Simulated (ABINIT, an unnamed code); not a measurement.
An input for ABINIT 10.8.3 (SiC (Moissanite)):

```
acell 3*1.0 Angstrom
rprim 
  3.081000000023 -0.000000000005 0.000000000000
  -1.540500000007 2.668224269083 0.000000000000
  0.000000000000 0.000000000000 15.124800000000
ntypat 2
znucl 14 6
natom 12
typat 1 1 1 1 1 1 2 2 2 2 2 2
xred 
  0.000000000000 0.000000000000 0.000000000000
  0.000000000000 0.000000000000 0.500000000000
  0.333333333333 0.666666666667 0.166400000000
  0.666666666667 0.333333333333 0.666400000000
  0.666666666667 0.333333333333 0.332900000000
  0.333333333333 0.666666666667 0.832900000000
  0.333333333333 0.666666666667 0.041200000000
  0.666666666667 0.333333333333 0.541200000000
  0.666666666667 0.333333333333 0.208000000000
  0.333333333333 0.666666666667 0.708000000000
  0.000000000000 0.000000000000 0.374600000000
  0.000000000000 0.000000000000 0.874600000000
pp_dirpath "pseudos"
pseudos "Si.upf, C.upf"
ecut 37
ngkpt 6 6 1
nshiftk 1
shiftk 0 0 0
kptopt 1
chksymbreak 0
istwfk *1
occopt 1
irdwfk 1
optdriver 4
nband 595
gwcalctyp 0
ecutsigx 37
symsigma 1
nkptgw 2
kptgw 
  0.0000000000 0.0000000000 0.0000000000
  0.5000000000 0.0000000000 0.0000000000
bdgw 
  23 26
  23 26
ecuteps 8
irdscr 1
ppmodel 1
indata_prefix "in"
outdata_prefix "out"
tmpdata_prefix "tmp"
```

```sh
OMP_NUM_THREADS=1 mpirun -n 8 abinit run.abi > log
```

Q: Estimate wall time and host memory on 8 MPI ranks of Arm Neoverse V2, shared host.

It took 3.5 min; on shared hardware allow 1.8 min to 7 min. Peak host memory was 8.9 GiB.

[Paths, hosts, dates, memory and timing lines, banners, echoed tables and standing remarks are left out of the program output.]

[Logs are printed without paths, hosts, clocks, repeated set-up lines and the standing remarks that a program may print on its own settings, such as how far it seeks lower states.]

[Runs of the session that timed out or met a known fault of the program may be left out.]

[Hosts, paths, dates, database ids (printed as entryN), source tags and the programs' standing remarks are cut or masked in the printed files.]

[G0W0 gaps are taken among the corrected bands and points alone; a level outside them can change the order at an edge.]

[Where the unnamed code stands beside ABINIT at settings called matched, ABINIT's density can come from a denser mesh and the files from another edition; pairs whose starting gaps differed by over 0.03 eV were left out, so agreement reads better than it is.]
